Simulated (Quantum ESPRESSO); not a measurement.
Worked example: self-consistent single point of a (110) slab of CsBr (cut from a parent of space group no. 221; 4 atoms in the cell) in Quantum ESPRESSO

Method: LDA (PW92), PseudoDojo standard norm-conserving (LDA) pseudopotentials (plane waves; Quantum ESPRESSO 7.5).

The input file:

```fortran
&CONTROL
    calculation = 'scf'
    prefix = 'CsBr'
    outdir = './work'
    pseudo_dir = './'
    tprnfor = .true.
    tstress = .true.
/
&SYSTEM
    ibrav = 8
    celldm(1) = 11.6294766162
    celldm(2) = 0.707106892465
    celldm(3) = 2.771945127553
    nat = 4
    ntyp = 2
    ecutwfc = 50
    occupations = 'smearing'
    smearing = 'methfessel-paxton'
    degauss = 0.019992
/
&ELECTRONS
    conv_thr = 1.0d-10
    mixing_beta = 0.3
    mixing_mode = 'local-TF'
/
ATOMIC_SPECIES
Cs   132.9055  Cs.upf
Br    79.9040  Br.upf
ATOMIC_POSITIONS {crystal}
Cs    0.9285710000    0.0000000000    0.4103480000
Cs    0.4285710000    0.0000000000    0.5896520000
Br    0.4285710000   -0.5000000000    0.4103480000
Br    0.9285710000   -0.5000000000    0.5896520000
K_POINTS {automatic}
3 4 1  0 0 0
```

Output, abridged:

```
     G-vector sticks info
     --------------------
     sticks:   dense  smooth     PW     G-vecs:    dense   smooth      PW
     Sum        1533    1533    421               147257   147257   21873

     bravais-lattice index     =            8
     lattice parameter (alat)  =      11.6295  a.u.
     unit-cell volume          =    3082.8345 (a.u.)^3
     number of atoms/cell      =            4
     number of atomic types    =            2
     number of electrons       =        32.00
     number of Kohn-Sham states=           20
     kinetic-energy cutoff     =      50.0000  Ry
     charge density cutoff     =     200.0000  Ry
     scf convergence threshold =      1.0E-10
     mixing beta               =       0.3000
     number of iterations used =            8  local-TF  mixing
     Exchange-correlation= SLA  PW   NOGX NOGC
                           (   1   4   0   0   0   0   0)

     crystal axes: (cart. coord. in units of alat)
               a(1) = (   1.000000   0.000000   0.000000 )
               a(2) = (   0.000000   0.707107   0.000000 )
               a(3) = (   0.000000   0.000000   2.771945 )

     reciprocal axes: (cart. coord. in units 2 pi/alat)
               b(1) = (  1.000000  0.000000  0.000000 )
               b(2) = (  0.000000  1.414213  0.000000 )
               b(3) = (  0.000000  0.000000  0.360758 )

     ./Cs.upf
     Pseudo is Norm-conserving + core correction, Zval =  9.0
     Using radial grid of 2328 points,  8 beta functions with:

     ./Br.upf
     Pseudo is Norm-conserving + core correction, Zval =  7.0
     Using radial grid of 1084 points,  6 beta functions with:

     atomic species   valence    mass     pseudopotential
     Cs                9.00   132.90550     Cs( 1.00)
     Br                7.00    79.90400     Br( 1.00)

      4 Sym. Ops. (no inversion) found ( 2 have fractional translation)

   Cartesian axes

     site n.     atom                  positions (alat units)
         1        Cs     tau(   1) = (   0.9285710   0.0000000   1.1374621  )
         2        Cs     tau(   2) = (   0.4285710   0.0000000   1.6344830  )
         3        Br     tau(   3) = (   0.4285710  -0.3535534   1.1374621  )
         4        Br     tau(   4) = (   0.9285710  -0.3535534   1.6344830  )

     number of k points=     6  Methfessel-Paxton smearing, width (Ry)=  0.0200
                       cart. coord. in units 2pi/alat
        k(    1) = (   0.0000000   0.0000000   0.0000000), wk =   0.1666667
        k(    2) = (   0.0000000   0.3535533   0.0000000), wk =   0.3333333
        k(    3) = (   0.0000000  -0.7071067   0.0000000), wk =   0.1666667
        k(    4) = (   0.3333333   0.0000000   0.0000000), wk =   0.3333333
        k(    5) = (   0.3333333   0.3535533   0.0000000), wk =   0.6666667
        k(    6) = (   0.3333333  -0.7071067   0.0000000), wk =   0.3333333

     Dense  grid:   147257 G-vectors     FFT dimensions: (  54,  40, 150)

     Initial potential from superposition of free atoms

     starting charge      31.9381, renormalised to      32.0000

     negative rho (up, down):  1.929E-04 0.000E+00

     Self-consistent Calculation

     iteration #  1     ecut=    50.00 Ry     beta= 0.30
     Davidson diagonalization with overlap
     ethr =  1.00E-02,  avg # of iterations =  4.7

     Threshold (ethr) on eigenvalues was too large:
     Diagonalizing with lowered threshold

     Davidson diagonalization with overlap
     ethr =  5.82E-04,  avg # of iterations =  1.8

     total energy              =    -157.40648824 Ry
     estimated scf accuracy    <       0.18309876 Ry

     iteration #  2     ecut=    50.00 Ry     beta= 0.30
     Davidson diagonalization with overlap
     ethr =  5.72E-04,  avg # of iterations =  1.0

     negative rho (up, down):  1.511E-05 0.000E+00

     total energy              =    -157.34150358 Ry
     estimated scf accuracy    <       0.13345364 Ry

     iteration #  3     ecut=    50.00 Ry     beta= 0.30
     Davidson diagonalization with overlap
     ethr =  4.17E-04,  avg # of iterations =  5.2

     total energy              =    -157.35687572 Ry
     estimated scf accuracy    <       0.02082301 Ry

   [... 11 blocks of this kind left out ...]

     iteration # 15     ecut=    50.00 Ry     beta= 0.30
     Davidson diagonalization with overlap
     ethr =  1.41E-11,  avg # of iterations =  3.8

     negative rho (up, down):  1.072E-06 0.000E+00

     total energy              =    -157.35620189 Ry
     estimated scf accuracy    <          1.7E-10 Ry

     iteration # 16     ecut=    50.00 Ry     beta= 0.30
     Davidson diagonalization with overlap
     ethr =  5.39E-13,  avg # of iterations =  5.5

     End of self-consistent calculation

          k = 0.0000 0.0000 0.0000 ( 18417 PWs)   bands (ev):

   -22.8343 -22.7931 -14.8403 -14.7873  -9.7401  -9.7011  -9.4738  -9.4312
    -9.3524  -9.2792  -3.1088  -3.0397  -2.8655  -2.7333  -2.4753  -2.4573
     1.1929   1.9400   2.3182   2.5671

          k = 0.0000 0.3536 0.0000 ( 18391 PWs)   bands (ev):

   -22.8136 -22.7743 -14.8281 -14.7551  -9.7102  -9.6335  -9.5874  -9.5605
    -9.4567  -9.3794  -3.2664  -3.1352  -3.0747  -3.0100  -2.8651  -2.7352
     2.1114   2.4617   3.0687   3.3281

   [... 4 blocks of this kind left out ...]

     the Fermi energy is    -0.6457 ev

!    total energy              =    -157.35620191 Ry
     estimated scf accuracy    <          4.8E-11 Ry
     smearing contrib. (-TS)   =       0.00000000 Ry
     internal energy E=F+TS    =    -157.35620191 Ry

     The total energy is F=E-TS. E is the sum of the following terms:
     one-electron contribution =    -340.68719920 Ry
     hartree contribution      =     175.94623574 Ry
     xc contribution           =     -48.16278921 Ry
     ewald contribution        =      55.54755075 Ry

     convergence has been achieved in  16 iterations

     Forces acting on atoms (cartesian axes, Ry/au):

     atom    1 type  1   force =    -0.00000001    0.00000000    0.01065295
     atom    2 type  1   force =    -0.00000001    0.00000000   -0.01065295
     atom    3 type  2   force =     0.00000001    0.00000000    0.00898254
     atom    4 type  2   force =     0.00000001    0.00000000   -0.00898254

     Total force =     0.019706     Total SCF correction =     0.000005

          total   stress  (Ry/bohr**3)                   (kbar)     P=       -8.81
  -0.00010456   0.00000000   0.00000000          -15.38        0.00        0.00
   0.00000000  -0.00003823   0.00000000            0.00       -5.62        0.00
   0.00000000   0.00000000  -0.00003693            0.00        0.00       -5.43

   JOB DONE.
```

The run converged in 16 iterations.

The starting cell comes from a database of computed structures (which also holds hypothetical and non-ambient phases and stackings), without a prior relaxation at this level. The slab is cut from that crystal, and its faces are unrelaxed. Its lattice was rescaled in the plane by a random factor within 2.5 % of one. Spin polarisation is off, though cut faces can carry moments; a gap of a slab can lie between surface states.

Cost on one core of a shared machine: roughly 60 s.
